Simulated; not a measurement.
**A single-molecule junction: chain of 1 thiophene ring with thiolate ends, between Pt (111) faces with adatoms**

Wanted: the relaxed junction, T(E), conductance and thermopower.

Program: an electronic-structure code. Level of theory: DFT PBE, plane waves, PAW; relaxation of a junction, electrodes held but for their tips, in the first sound run; inputs show where later runs differ. Results are calculated unless marked as measured.

## (1) Set-up

The cell holds 56 atoms: 47 Pt, 3 S, 4 C and 2 H. Cell: a = 8.422 Å, b = 8.422 Å, c = 21.300 Å, α = 90.0°, β = 90.0°, γ = 60.0°. Electrodes: Pt (111) 3x3 face with an adatom; the apex atoms were set 7.869 Å apart; the free molecule is Sc1ccc(S)s1. Regions: lower lead, 28 atoms (28 Pt); bridge, 9 atoms (3 S, 4 C and 2 H); upper lead, 19 atoms (19 Pt). The structure is stacked along c, and the current runs across the ab planes.

## (2) Relaxation of the scattering region

The bridge and the electrodes' tips relax, while 45 atoms stay at the lead's spacing, so that the ends still repeat as a lead.

The input, input.yaml:

```yaml
crystal:
  lattice:
    - [8.4216417639, 0.0, 0.0]
    - [4.210820882, 7.2933557091, 0.0]
    - [0.0, 0.0, 21.3004079489]
  atoms:
    - { symbol: Pt, position: [0.833333333, 0.833333333, 0.0] }
    - { symbol: Pt, position: [0.833333333, 0.166666667, 0.0] }
    - { symbol: Pt, position: [0.833333333, 0.5, 0.0] }
    - { symbol: Pt, position: [0.166666667, 0.833333333, 0.0] }
    - { symbol: Pt, position: [0.166666667, 0.166666667, 0.0] }
    - { symbol: Pt, position: [0.166666667, 0.5, 0.0] }
    - { symbol: Pt, position: [0.5, 0.833333333, 0.0] }
    - { symbol: Pt, position: [0.5, 0.166666667, 0.0] }
    - { symbol: Pt, position: [0.5, 0.5, 0.0] }
    - { symbol: Pt, position: [0.944444444, 0.944444444, 0.107607355] }
    - { symbol: Pt, position: [0.944444444, 0.277777778, 0.107607355] }
    - { symbol: Pt, position: [0.944444444, 0.611111111, 0.107607355] }
    - { symbol: Pt, position: [0.277777778, 0.944444444, 0.107607355] }
    - { symbol: Pt, position: [0.277777778, 0.277777778, 0.107607355] }
    - { symbol: Pt, position: [0.277777778, 0.611111111, 0.107607355] }
    - { symbol: Pt, position: [0.611111111, 0.944444444, 0.107607355] }
    - { symbol: Pt, position: [0.611111111, 0.277777778, 0.107607355] }
    - { symbol: Pt, position: [0.611111111, 0.611111111, 0.107607355] }
    - { symbol: Pt, position: [0.055555556, 0.055555556, 0.215214711] }
    - { symbol: Pt, position: [0.055555556, 0.388888889, 0.215214711] }
    - { symbol: Pt, position: [0.055555556, 0.722222222, 0.215214711] }
    - { symbol: Pt, position: [0.388888889, 0.055555556, 0.215214711] }
    - { symbol: Pt, position: [0.388888889, 0.388888889, 0.215214711] }
    - { symbol: Pt, position: [0.388888889, 0.722222222, 0.215214711] }
    - { symbol: Pt, position: [0.722222222, 0.055555556, 0.215214711] }
    - { symbol: Pt, position: [0.722222222, 0.388888889, 0.215214711] }
    - { symbol: Pt, position: [0.722222222, 0.722222222, 0.215214711] }
    - { symbol: Pt, position: [0.5, 0.5, 0.315289551] }
    - { symbol: S, position: [0.255560274, 0.499999803, 0.366090025] }
    - { symbol: C, position: [0.328063096, 0.499999658, 0.443152436] }
    - { symbol: C, position: [0.237406529, 0.499999593, 0.496941986] }
    - { symbol: C, position: [0.333008232, 0.499999534, 0.552320191] }
    - { symbol: C, position: [0.492895645, 0.499999649, 0.538553628] }
    - { symbol: S, position: [0.526416111, 0.499999627, 0.459443795] }
    - { symbol: S, position: [0.649353358, 0.499999644, 0.592873377] }
    - { symbol: H, position: [0.108747217, 0.499999614, 0.49692786] }
    - { symbol: H, position: [0.285319567, 0.499999611, 0.599541404] }
    - { symbol: Pt, position: [0.5, 0.5, 0.684710449] }
    - { symbol: Pt, position: [0.277777778, 0.277777778, 0.784785289] }
    - { symbol: Pt, position: [0.277777778, 0.611111111, 0.784785289] }
    - { symbol: Pt, position: [0.277777778, 0.944444444, 0.784785289] }
    - { symbol: Pt, position: [0.611111111, 0.277777778, 0.784785289] }
    - { symbol: Pt, position: [0.611111111, 0.611111111, 0.784785289] }
    - { symbol: Pt, position: [0.611111111, 0.944444444, 0.784785289] }
    - { symbol: Pt, position: [0.944444444, 0.277777778, 0.784785289] }
    - { symbol: Pt, position: [0.944444444, 0.611111111, 0.784785289] }
    - { symbol: Pt, position: [0.944444444, 0.944444444, 0.784785289] }
    - { symbol: Pt, position: [0.388888889, 0.388888889, 0.892392645] }
    - { symbol: Pt, position: [0.388888889, 0.722222222, 0.892392645] }
    - { symbol: Pt, position: [0.388888889, 0.055555556, 0.892392645] }
    - { symbol: Pt, position: [0.722222222, 0.388888889, 0.892392645] }
    - { symbol: Pt, position: [0.722222222, 0.722222222, 0.892392645] }
    - { symbol: Pt, position: [0.722222222, 0.055555556, 0.892392645] }
    - { symbol: Pt, position: [0.055555556, 0.388888889, 0.892392645] }
    - { symbol: Pt, position: [0.055555556, 0.722222222, 0.892392645] }
    - { symbol: Pt, position: [0.055555556, 0.055555556, 0.892392645] }
kpoints:
  mp_grid: { grid: [2, 2, 1] }
scf:
  occupations: { method: fermi_dirac, width: 0.1 }
hamiltonian:
  xc: pbe
relax:
  constraints:
    - { sites: [0, 1, 2, 3, 4, 5, 6, 7, 8, 9, 10, 11, 12, 13, 14, 15, 16, 17, 18, 19, 20, 21, 22, 23, 24, 25, 26, 38, 39, 40, 41, 42, 43, 44, 45, 46, 47, 48, 49, 50, 51, 52, 53, 54, 55] }
  f_tol: 0.05
  max_steps: 35
```

Run with:

```console
dft run input.yaml --threads 16 --pin off --max-ram 61440MiB --backend cuda --events-out ev --progress --plain --runs-dir out --max-vram 78GiB
```

Numbers of over 12 decimals in the logs are rounded to 6 here.

Log:

```text
Engine: dft, aarch64-unknown-linux-gnu
Pseudopotentials: kind: paw
Pseudopotential: Pt, paw, valence charge 18, recommended cutoff 420 eV (normal), Pt.paw
Pseudopotential: S, paw, valence charge 6, recommended cutoff 420 eV (normal), S.paw
Pseudopotential: C, paw, valence charge 4, recommended cutoff 420 eV (normal), C.paw
Pseudopotential: H, paw, valence charge 1, recommended cutoff 420 eV (normal), H.paw
Functional definition: PBE
  parameter kappa = 0.804
  parameter beta = 0.066725
  exchange = pbe_x(kappa = kappa, mu = beta*pi^2/3)
  correlation = pbe_c(beta = beta)
device memory: the entry about to start is reckoned to put 15.6 GiB on a device that reports 158.0 GiB free (of which the cap on the GPU budget leaves the run 78.0 GiB)
GPU FFT provider: cuFFT
GPU libraries: cuBLAS 13.8.1, cuFFT 12.4.0, cuSOLVER 12.3.2
GPU matrix products: emulated (plane waves: as basis.precision tells), large ones in fixed point in workspaces of 1.00 GiB
Crystal: 56 atoms, lattice volume = 1308.314 Å³
Basis set: ecut = 420 eV, 25589 PW (Γ), exchange–correlation on 120×120×288 points (8 copies of the dense FFT grid, shifted against one another)
Bands: 530, of which v1, the nominal top of the filled ones, is band 441 counted from 1 (440 counted from 0)
Symmetry: 1 space group operations
Space group: P1 (ITA 1), of the structure as read, at distance tolerance 1.1e-4 Å
k-points: 4
Non-local potential: Pt, projectors of the file, l = 0: 3, l = 1: 2, l = 2: 2, l = 3: 1
Non-local potential: S, projectors of the file, l = 0: 2, l = 1: 2, l = 2: 2
Non-local potential: C, projectors of the file, l = 0: 2, l = 1: 2, l = 2: 1
Non-local potential: H, projectors of the file, l = 0: 2, l = 1: 1
PAW form: soft (Blöchl's): semilocal exchange-correlation on the pseudo side does not see the compensation charge
PAW one-centre angular grid: Pt, 590 points (default); XC on 64 Gauss nodes
PAW one-centre angular grid: S, 110 points (default); XC on 64 Gauss nodes
PAW one-centre angular grid: C, 110 points (default); XC on 64 Gauss nodes
PAW one-centre angular grid: H, 110 points (default); XC on 64 Gauss nodes
Initial density: superposition of atomic densities (neutral atoms: chi_scale 0, normalization atom), corrected by the library's trained network
Initial wavefunctions: pseudopotential atomic-orbital guess
GPU buffer pool allocated for 518400 grid points (all kernels)
GPU transforms: local potential and band sums: pruned to the plane-wave sphere, on 60×60×144
Functional: x = pbe(κ = 0.804, μ = 0.219515), c = pbe(β = 0.066725)
SCF iter   1: F=—  HF=-592313.803901 eV  |F-HF|=—  |Δ(HF+E_count)|=         —  Δρ=1.22e-2  dr2=1.97e1  ethr=1.77e-3  ⟨swp⟩=7.0  Hψ=7434  notcnv=0  defer=169
preconditioner: auto → LDOS  [metal: Δε(μ)=0.009 eV  Ē_g=7.445 eV  σ=0.100 eV  W_gap=0.02  n_scr=370 (ndim 8)  ℏωp=23.1 eV  f_vac=0.319  D(μ)=80.23/eV (n_scr^D=856)  β→1.0]
SCF iter   2: F=—  HF=-592313.494875 eV  |F-HF|=—  |Δ(HF+E_count)|=   3.09e-1  Δρ=5.61e-3  dr2=2.50e0  ethr=1.77e-3  ⟨swp⟩=1.2  Hψ=2441  notcnv=0  defer=173
SCF iter   3: F=—  HF=-592313.465513 eV  |F-HF|=—  |Δ(HF+E_count)|=   2.94e-2  Δρ=2.70e-3  dr2=4.89e-1  ethr=2.84e-4  ⟨swp⟩=1.2  Hψ=1931  notcnv=0  defer=179
SCF iter   4: F=—  HF=-592313.449115 eV  |F-HF|=—  |Δ(HF+E_count)|=   1.64e-2  Δρ=4.97e-4  dr2=2.08e-2  ethr=5.54e-5  ⟨swp⟩=1.0  Hψ=1930  notcnv=0  defer=179
SCF iter   5: F=—  HF=-592313.443898 eV  |F-HF|=—  |Δ(HF+E_count)|=   5.22e-3  Δρ=2.33e-4  dr2=2.09e-3  ethr=2.36e-6  ⟨swp⟩=2.2  Hψ=2884  notcnv=0  defer=179
SCF iter   6: F=—  HF=-592313.443757 eV  |F-HF|=—  |Δ(HF+E_count)|=   1.40e-4  Δρ=1.14e-4  dr2=5.21e-4  ethr=2.37e-7  ⟨swp⟩=2.0  Hψ=3002  notcnv=0  defer=179
SCF iter   7: F=—  HF=-592313.443698 eV  |F-HF|=—  |Δ(HF+E_count)|=   5.91e-5  Δρ=5.51e-5  dr2=1.01e-4  ethr=5.90e-8  ⟨swp⟩=2.0  Hψ=2918  notcnv=0  defer=179
SCF iter   8: F=-592313.443659 eV  HF=-592313.443691 eV  |F-HF|=3.28e-5  |Δ(HF+E_count)|=   6.95e-6  Δρ=3.32e-5  dr2=3.53e-5  ethr=7.09e-9  ⟨swp⟩=3.0  Hψ=6897  notcnv=0
SCF 1 converged in 8 iterations: F = -592313.443659 eV  dr2 = 3.53e-5
  greatest PAW one-centre occupation: 1.000 electrons in one spin orbital (limit 2), on the Pt atom at site 6 (counted from 0), in its partial waves of l = 0
relax step   1: F+E_penalty+E_count = -592313.44365862 eV  Δ(F+E_penalty+E_count) = +0.000e0 eV  max|allowed force component| = 1.668e0 eV/Å  Δτ_max = 0.0000 Å  (8 SCF iters, dr2 threshold 6.25e-5 eV, accepted)
device memory: the entry about to start is reckoned to put 14.8 GiB (of the 15.6 GiB reckoned in all, the device holds 0.8 GiB already) on a device that reports 157.2 GiB free (of which the cap on the GPU budget leaves the run 77.2 GiB)
GPU FFT provider: cuFFT
GPU libraries: cuBLAS 13.8.1, cuFFT 12.4.0, cuSOLVER 12.3.2
GPU matrix products: emulated (plane waves: as basis.precision tells), large ones in fixed point in workspaces of 1.00 GiB
Initial density: handed on by an earlier stage of this run
Initial wavefunctions: those handed on with the density
GPU buffer pool allocated for 518400 grid points (all kernels)
GPU transforms: local potential and band sums: pruned to the plane-wave sphere, on 60×60×144
iter 1 solved again at ethr=6.52e-4 eV; its pass at ethr=3.10e-3 eV (dr2=5.75e0 eV) is discarded
SCF iter   1: F=—  HF=-592314.018947 eV  |F-HF|=—  |Δ(HF+E_count)|=         —  Δρ=1.26e-2  dr2=5.01e0  ethr=6.52e-4  ⟨swp⟩=1.0  Hψ=6726  notcnv=0  defer=190
preconditioner: auto → LDOS  [metal: Δε(μ)=0.015 eV  Ē_g=7.489 eV  σ=0.100 eV  W_gap=0.04  n_scr=370 (ndim 8)  ℏωp=23.1 eV  f_vac=0.321  D(μ)=81.90/eV (n_scr^D=868)  β→1.0]
SCF iter   2: F=—  HF=-592313.821760 eV  |F-HF|=—  |Δ(HF+E_count)|=   1.97e-1  Δρ=3.92e-3  dr2=1.86e-1  ethr=5.68e-4  ⟨swp⟩=2.0  Hψ=3168  notcnv=0  defer=190
SCF iter   3: F=—  HF=-592313.815433 eV  |F-HF|=—  |Δ(HF+E_count)|=   6.33e-3  Δρ=2.27e-3  dr2=9.19e-2  ethr=2.11e-5  ⟨swp⟩=3.0  Hψ=4396  notcnv=0  defer=190
SCF iter   4: F=—  HF=-592313.788112 eV  |F-HF|=—  |Δ(HF+E_count)|=   2.73e-2  Δρ=4.44e-4  dr2=7.01e-3  ethr=1.04e-5  ⟨swp⟩=2.2  Hψ=3787  notcnv=0  defer=190
SCF iter   5: F=—  HF=-592313.787343 eV  |F-HF|=—  |Δ(HF+E_count)|=   7.68e-4  Δρ=2.39e-4  dr2=1.26e-3  ethr=7.95e-7  ⟨swp⟩=2.8  Hψ=3194  notcnv=0  defer=190
SCF iter   6: F=—  HF=-592313.787265 eV  |F-HF|=—  |Δ(HF+E_count)|=   7.85e-5  Δρ=9.94e-5  dr2=3.17e-4  ethr=1.43e-7  ⟨swp⟩=2.0  Hψ=2947  notcnv=0  defer=190
SCF iter   7: F=-592313.787186 eV  HF=-592313.787249 eV  |F-HF|=6.25e-5  |Δ(HF+E_count)|=   1.59e-5  Δρ=4.38e-5  dr2=6.81e-5  ethr=1.13e-8  ⟨swp⟩=3.0  Hψ=7484  notcnv=0
SCF 2 converged in 7 iterations: F = -592313.787186 eV  dr2 = 6.81e-5
[...]
relax step  18: F+E_penalty+E_count = -592314.10546890 eV  Δ(F+E_penalty+E_count) = -2.267e-4 eV  max|allowed force component| = 1.961e-2 eV/Å  Δτ_max = 0.0193 Å  (7 SCF iters, accepted)
SCF converged after 7 iterations
Free energy (F): -592314.105469 eV
Harris-Foulkes:  -592314.105469 eV  (|F-HF|=6.03e-8)
Internal energy: -592311.528394 eV  (E = F + TS)
E sigma→0 (E₀):  -592312.816931 eV
Entropy (-TS):   -2.577075 eV (-46.019 meV/atom)
Fermi energy:    11.051190 eV
--- Per-component energies (eV) ---
  E_band       = -16027.461290
  E_kinetic    = 30615.488469
  E_local      = -701933.491001  (includes V_loc(G=0)·N_el)
  E_nonlocal   = 9598.097345
  E_hartree    = 337000.972938
  E_xc         = -12769.523993
  E_vxc        = -14707.046330  (∫ρ·V_xc dr)
  E_paw        = -446535.972459  (= ΣΔE_a)
  E_vpaw       = -13602.479865  (= ΣTr[D̂ρ^β])
  E_aug_tail   = 0.006869  (compensation charges beyond the density's cutoff)
  E_ewald      = 191712.893439
  E_smearing   = -2.577075  (= −TS)
  E_closure    = -0.000000  (closes the sum)
  Σ components = -592314.105469   (vs F -592314.105469, Δ=0.00e0)
--- Forces (eV/Å), atoms counted from 1 ---
  atom   1  Pt    -0.02360973    -0.05953574     0.22598856
  atom   2  Pt     0.01696975    -0.04177954    -0.00841711
  atom   3  Pt     0.06357101     0.01201183     0.01353624
  atom   4  Pt    -0.02318066     0.04576597     0.00756214
  atom   5  Pt     0.03933043     0.04595985    -0.20839861
  atom   6  Pt    -0.05465371    -0.00909198    -0.01956088
  atom   7  Pt     0.02519993     0.02834383     0.02643919
  atom   8  Pt    -0.02380780    -0.03156024    -0.02105088
  atom   9  Pt    -0.00458371     0.00550279     0.00089734
  atom  10  Pt     0.01621413    -0.00010758    -0.10832506
  atom  11  Pt    -0.02278421    -0.00473756    -0.09419041
  atom  12  Pt    -0.00794582     0.04513241    -0.12798590
  atom  13  Pt    -0.00525164    -0.04583652    -0.05164654
  atom  14  Pt     0.15776543     0.06886382     0.10168261
  atom  15  Pt    -0.04155253     0.04604543    -0.34354677
  atom  16  Pt     0.01373076    -0.02826424    -0.11729441
  atom  17  Pt     0.01169465    -0.06257995    -0.32213143
  atom  18  Pt     0.00029527     0.02707315    -0.24960338
  atom  19  Pt     0.04844735     0.04656037     0.07337207
  atom  20  Pt    -0.06479200    -0.02537373     0.07430648
  atom  21  Pt    -0.20684300     0.12036542     0.01071739
  atom  22  Pt    -0.05507179    -0.01913756     0.07649250
  atom  23  Pt    -0.65851421    -0.41082326    -0.41705212
  atom  24  Pt     0.13990620     0.40007293     0.28442784
  atom  25  Pt     0.00706531    -0.23130230     0.00402776
  atom  26  Pt     0.39992597    -0.11345391     0.34893972
  atom  27  Pt     0.13941884     0.07566559     0.10553000
  atom  28  Pt     0.00461558    -0.00518292     0.00029830
  atom  29  S     -0.00002994     0.00153712     0.00126113
  atom  30  C      0.00300736    -0.00648725    -0.00368578
  atom  31  C     -0.00082745    -0.00065703    -0.00892581
  atom  32  C      0.00044314     0.00351584     0.01960776
  atom  33  C      0.00188137    -0.00030398    -0.01422313
  atom  34  S      0.00298842    -0.00060417    -0.00571962
  atom  35  S     -0.00775742    -0.00005315     0.00685066
  atom  36  H      0.00000612    -0.00125966     0.00002810
  atom  37  H     -0.00032452     0.00364839     0.00410285
  atom  38  Pt     0.00208176     0.00072811    -0.00130936
  atom  39  Pt    -0.13990717    -0.10066630    -0.10583281
  atom  40  Pt    -0.48624968     0.17148698    -0.15933489
[...]
atom  45  Pt     0.18994285    -0.11130207    -0.02910241
  atom  46  Pt     0.02714556     0.02570490    -0.07366621
  atom  47  Pt    -0.06981097    -0.00529477    -0.07978040
  atom  48  Pt    -0.01155224    -0.03030166     0.27281024
  atom  49  Pt     0.00169431     0.06171090     0.35478796
  atom  50  Pt    -0.02026001     0.02595336     0.13597843
  atom  51  Pt     0.03562577    -0.04736572     0.31913979
  atom  52  Pt    -0.14493637    -0.07987399    -0.08381454
  atom  53  Pt     0.01051042     0.00383000     0.10617840
  atom  54  Pt     0.00353925    -0.03363279     0.11986254
  atom  55  Pt     0.05659065    -0.01792760     0.02221934
  atom  56  Pt    -0.01730139     0.00360556     0.10704207
  max |Σ_I F_I| component: 5.98e-5 eV/Å
--- Relaxed structure (18 steps of the walk, 18 accepted, 0 SCFs on fresh bases) ---
  F+E_penalty+E_count = -592314.10546890 eV   max|allowed force component| = 1.961e-2 eV/Å
  atoms:
    - { symbol: Pt, position: [0.833333, 0.833333333, 0.0] }
    - { symbol: Pt, position: [0.833333, 0.166666667, 0.0] }
    - { symbol: Pt, position: [0.833333, 0.5, 0.0] }
    - { symbol: Pt, position: [0.166667, 0.833333333, 0.0] }
    - { symbol: Pt, position: [0.166667, 0.166666667, 0.0] }
    - { symbol: Pt, position: [0.166666667, 0.5, 0.0] }
    - { symbol: Pt, position: [0.5, 0.833333333, 0.0] }
    - { symbol: Pt, position: [0.500000, 0.166666667, 0.0] }
    - { symbol: Pt, position: [0.5, 0.5, 0.0] }
    - { symbol: Pt, position: [0.944444, 0.944444, 0.107607] }
    - { symbol: Pt, position: [0.944444444, 0.277777778, 0.107607] }
    - { symbol: Pt, position: [0.944444, 0.611111, 0.107607] }
    - { symbol: Pt, position: [0.277777778, 0.944444, 0.107607] }
    - { symbol: Pt, position: [0.277778, 0.277777778, 0.107607] }
    - { symbol: Pt, position: [0.277778, 0.611111, 0.107607] }
    - { symbol: Pt, position: [0.611111, 0.944444, 0.107607] }
    - { symbol: Pt, position: [0.611111, 0.277777778, 0.107607] }
    - { symbol: Pt, position: [0.611111, 0.611111, 0.107607] }
    - { symbol: Pt, position: [0.055556, 0.055556, 0.215214711] }
    - { symbol: Pt, position: [0.055556, 0.388888889, 0.215214711] }
    - { symbol: Pt, position: [0.055556, 0.722222, 0.215214711] }
    - { symbol: Pt, position: [0.388889, 0.055556, 0.215214711] }
    - { symbol: Pt, position: [0.388889, 0.388888889, 0.215214711] }
    - { symbol: Pt, position: [0.388889, 0.722222, 0.215214711] }
    - { symbol: Pt, position: [0.722222, 0.055556, 0.215214711] }
    - { symbol: Pt, position: [0.722222, 0.388888889, 0.215214711] }
    - { symbol: Pt, position: [0.722222, 0.722222, 0.215214711] }
    - { symbol: Pt, position: [0.487425, 0.500764, 0.311100] }
    - { symbol: S, position: [0.371236, 0.391879, 0.379563] }
    - { symbol: C, position: [0.370419, 0.475503, 0.452845] }
    - { symbol: C, position: [0.233679, 0.525203, 0.498497] }
    - { symbol: C, position: [0.270838, 0.589682, 0.553572] }
    - { symbol: C, position: [0.438245, 0.588765, 0.551548] }
    - { symbol: S, position: [0.547138, 0.507233, 0.479826] }
    - { symbol: S, position: [0.538204, 0.650507, 0.609793] }
    - { symbol: H, position: [0.110816, 0.516531, 0.490051] }
    - { symbol: H, position: [0.181951, 0.638159, 0.594607] }
    - { symbol: Pt, position: [0.500834, 0.506539, 0.689608] }
    - { symbol: Pt, position: [0.277778, 0.277777778, 0.784785289] }
    - { symbol: Pt, position: [0.277778, 0.611111, 0.784785289] }
    - { symbol: Pt, position: [0.277777778, 0.944444, 0.784785289] }
    - { symbol: Pt, position: [0.611111, 0.277777778, 0.784785289] }
    - { symbol: Pt, position: [0.611111, 0.611111, 0.784785289] }
    - { symbol: Pt, position: [0.611111, 0.944444, 0.784785289] }
    - { symbol: Pt, position: [0.944444444, 0.277777778, 0.784785289] }
    - { symbol: Pt, position: [0.944444, 0.611111, 0.784785289] }
    - { symbol: Pt, position: [0.944444, 0.944444, 0.784785289] }
    - { symbol: Pt, position: [0.388889, 0.388888889, 0.892393] }
    - { symbol: Pt, position: [0.388889, 0.722222, 0.892393] }
    - { symbol: Pt, position: [0.388889, 0.055556, 0.892393] }
    - { symbol: Pt, position: [0.722222, 0.388888889, 0.892393] }
    - { symbol: Pt, position: [0.722222, 0.722222, 0.892393] }
    - { symbol: Pt, position: [0.722222, 0.055556, 0.892393] }
    - { symbol: Pt, position: [0.055556, 0.388888889, 0.892393] }
    - { symbol: Pt, position: [0.055556, 0.722222, 0.892393] }
    - { symbol: Pt, position: [0.055556, 0.055556, 0.892393] }
```

Wall time 21 s (1 × NVIDIA GB200 with 16 threads of Arm Neoverse V2, shared host); peak memory 1.5 GiB.

The steps of the relaxation:

| step | energy less that of the first step (eV) | largest force component (eV/Å) |
| --- | --- | --- |
| 1 | 0.0000 | 1.6678 |
| 2 | -0.3435 | 1.6262 |
| 3 | -0.5143 | 0.7085 |
| 4 | -0.5191 | 0.5294 |
| 5 | -0.5497 | 0.1489 |
| 6 | -0.5634 | 0.0754 |
| 7 | -0.5732 | 0.0821 |
| 8 | -0.5852 | 0.1342 |
| 9 | -0.5972 | 0.2359 |
| 10 | -0.6089 | 0.2532 |
| 11 | -0.6214 | 0.2317 |
| 12 | -0.6317 | 0.3290 |
| 13 | -0.6406 | 0.3735 |
| 14 | -0.6477 | 0.3416 |
| 15 | -0.6556 | 0.2849 |
| 16 | -0.6605 | 0.1520 |
| 17 | -0.6616 | 0.0654 |
| 18 | -0.6618 | 0.0196 |

The atoms that moved most (Å):

| atom | dx | dy | dz | length |
| --- | --- | --- | --- | --- |
| S35 | -0.302 | 1.098 | 0.360 | 1.194 |
| H37 | -0.289 | 1.008 | -0.105 | 1.053 |
| S29 | 0.519 | -0.789 | 0.287 | 0.987 |
| C33 | -0.086 | 0.647 | 0.277 | 0.709 |
| C32 | -0.146 | 0.654 | 0.027 | 0.671 |
| S34 | 0.205 | 0.053 | 0.434 | 0.483 |
| C30 | 0.254 | -0.179 | 0.206 | 0.373 |
| H36 | 0.087 | 0.121 | -0.146 | 0.209 |

Numbers from this step:

- energy at zero smearing: -592312.8169 eV

The largest force component on a free atom ends at 0.020 eV/Å, under the limit of 0.05. The apex atoms end 8.06 Å apart, and their nearest bridge atoms lie at 2.20 Å (Pt–S) and 2.20 Å (Pt–S).

(Continued in part 2 of 3.)

[Logs are printed without paths, hosts, clocks, repeated set-up lines and the standing remarks that a program may print on its own settings, such as how far it seeks lower states.]

[Hosts, paths, dates, database ids (printed as entryN), source tags and the programs' standing remarks are cut or masked in the printed files.]
